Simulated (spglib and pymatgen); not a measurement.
Total pair distribution g(r) of the ideal crystal, all pairs weighted alike, broadened by a Gaussian of σ = 0.08 Å:

```
r (Å) | g(r)
      1.2 |  0.00
      1.3 | ## 0.14
      1.4 | ########### 1.02
      1.5 | ################# 1.59
      1.6 | ###### 0.52
      1.7 |  0.04
      1.8 |  0.00
      1.9 |  0.00
      2.0 |  0.00
      2.1 | ## 0.17
      2.2 | ################ 1.49
      2.3 | ############################## 2.73
      2.4 | ############ 1.05
      2.5 | # 0.10
      2.6 | ### 0.31
      2.7 | ################# 1.54
      2.8 | ################## 1.62
      2.9 | ###### 0.51
      3.0 | ####### 0.62
      3.1 | ################ 1.49
      3.2 | #################### 1.78
      3.3 | ############################# 2.65
      3.4 | ################## 1.67
      3.5 | ### 0.30
      3.6 | #### 0.39
      3.7 | ###### 0.57
      3.8 | ########## 0.93
      3.9 | ################## 1.67
      4.0 | ######### 0.81
      4.1 | ####### 0.64
      4.2 | ######### 0.78
      4.3 | ### 0.25
      4.4 | ##### 0.48
      4.5 | ################## 1.62
      4.6 | ################## 1.59
      4.7 | ########## 0.89
      4.8 | ######### 0.80
      4.9 | ###### 0.55
      5.0 | ######### 0.82
      5.1 | ####################### 2.12
      5.2 | ############### 1.41
      5.3 | #### 0.36
      5.4 | ######## 0.69
      5.5 | ############## 1.28
      5.6 | ######### 0.85
      5.7 | ###### 0.52
      5.8 | ### 0.29
      5.9 | ####### 0.66
      6.0 | ####################### 2.11
```

To which candidate does the pair distribution belong?
A) LaNi2B2C, I4/mmm (No. 139), a = b = 3.7784 Å, c = 9.8184 Å, α = β = γ = 90.00°
B) La3BCCl3, P2₁/m (No. 11), a = 8.3533 Å, b = 3.7727 Å, c = 11.3718 Å, α = γ = 90.00°, β = 100.84°
C) LaB2Pt2C, I4/mmm (No. 139), a = b = 3.8988 Å, c = 10.7878 Å, α = β = γ = 90.00°
D) LaB2Rh2C, I4/mmm (No. 139), a = b = 3.9045 Å, c = 10.3598 Å, α = β = γ = 90.00°

C, LaB2Pt2C, I4/mmm (No. 139), a = b = 3.8988 Å, c = 10.7878 Å, α = β = γ = 90.00°

Other candidates: La3BCCl3, DFT-relaxed, Materials Project mp-571135; LaNi2B2C, DFT-relaxed, Materials Project mp-568083; LaB2Rh2C, DFT-relaxed, Materials Project mp-6794.

The structure is the DFT-relaxed one (GGA, GGA+U or r2SCAN) of Materials Project entry mp-9219. By spglib and pymatgen, symprec 0.01 Å.
